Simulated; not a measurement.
A thermal frame of MgO (rock salt), cell Mg32O32, begun in the crystal structure [in the run: it stayed crystalline; mean temperature 2298 K (target 2320 K); density 3.27 g/cm³, volume +10 % from the start crystal's; mean pressure 1.6 GPa against a target of 0], from MD with r2SCAN at 2320 K. Computed with r2SCAN (plane waves, PAW).

```json
{
 "plane_wave_cutoff": "500 eV",
 "k-points": "Γ only",
 "Fermi-Dirac width": "0.200 eV",
 "spin": "not polarised; no spin-orbit coupling"
}
```

A check of the k-sampling: on the last frame of the same run a denser mesh moved the r2SCAN forces by 0.007 eV/Å rms, the static pressure by 0.02 GPa and the free energy by -7 meV/atom.

```
CELL_PARAMETERS angstrom
      8.68290     0.00000     0.00000
      0.00000     8.68290     0.00000
      0.00000     0.00000     8.68290
ATOMIC_POSITIONS crystal
  O  0.21115 0.02507 0.99649
  O  0.25252 0.29404 0.26182
  O  0.98945 0.00527 0.26314
  O  0.98067 0.29632 0.01441
  Mg 0.97627 0.99740 0.99929
  Mg 0.01181 0.26016 0.28224
  Mg 0.23558 0.01461 0.25194
  Mg 0.20001 0.25070 0.99964
  O  0.22796 0.03146 0.52155
  O  0.20354 0.25194 0.74313
  O  0.93137 0.02854 0.77285
  O  0.97583 0.24241 0.50746
  Mg 0.97768 0.02568 0.49590
  Mg 0.95104 0.27321 0.74640
  Mg 0.18810 0.04708 0.74660
  Mg 0.25888 0.29222 0.49668
  O  0.21822 0.54057 0.94635
  O  0.22681 0.75975 0.27190
  O  0.97495 0.51470 0.26764
  O  0.96791 0.78457 0.00092
  Mg 0.00609 0.53120 0.96468
  Mg 0.97000 0.76292 0.26683
  Mg 0.18734 0.53947 0.28376
  Mg 0.24628 0.76827 0.00374
  O  0.22075 0.51544 0.50934
  O  0.20033 0.80174 0.73781
  O  0.98876 0.52258 0.73582
  O  0.98850 0.79036 0.51989
  Mg 0.96754 0.52089 0.52386
  Mg 0.99344 0.76149 0.75008
  Mg 0.23968 0.51290 0.73881
  Mg 0.24929 0.76212 0.50677
  O  0.73276 0.99884 0.04500
  O  0.76453 0.25210 0.27418
  O  0.45112 0.02051 0.27768
  O  0.46718 0.26233 0.01909
  Mg 0.47400 0.01173 0.99339
  Mg 0.50840 0.29266 0.24431
  Mg 0.71490 0.03557 0.26058
  Mg 0.74534 0.30186 0.01507
  O  0.73116 0.03567 0.52367
  O  0.71132 0.26881 0.79827
  O  0.48647 0.02459 0.76617
  O  0.49284 0.29832 0.45826
  Mg 0.43471 0.05811 0.53461
  Mg 0.45781 0.26954 0.78578
  Mg 0.71332 0.02518 0.77596
  Mg 0.71398 0.27616 0.48606
  O  0.67813 0.51008 0.99594
  O  0.73799 0.75884 0.26039
  O  0.47943 0.54525 0.26192
  O  0.49679 0.79181 0.99368
  Mg 0.45226 0.54274 0.03796
  Mg 0.48651 0.76434 0.28245
  Mg 0.72479 0.54764 0.26755
  Mg 0.71183 0.76822 0.00757
  O  0.74379 0.51647 0.49288
  O  0.73703 0.75901 0.75895
  O  0.47392 0.47806 0.74571
  O  0.49473 0.76663 0.52248
  Mg 0.53393 0.49644 0.47847
  Mg 0.50741 0.74318 0.73810
  Mg 0.70320 0.51334 0.75824
  Mg 0.76235 0.78802 0.52827
```

Q: Give the forces on atoms 3, 15, 18, 38, 52, 62 (eV/Å), the static pressure (no kinetic part), the Kohn-Sham gap at the supercell's Γ point.

A: 
| atom | Fx Fy Fz |
|---|---|
| O3 | 0.767 0.712 -0.284 |
| Mg15 | -0.147 -4.189 0.424 |
| O18 | 0.501 0.387 -1.233 |
| Mg38 | -2.287 -1.593 -1.798 |
| O52 | -3.250 -2.499 0.321 |
| Mg62 | -1.236 1.590 1.073 |
static pressure (no kinetic part): -1.38 GPa
Kohn-Sham gap at the supercell's Γ point: 3.55 eV
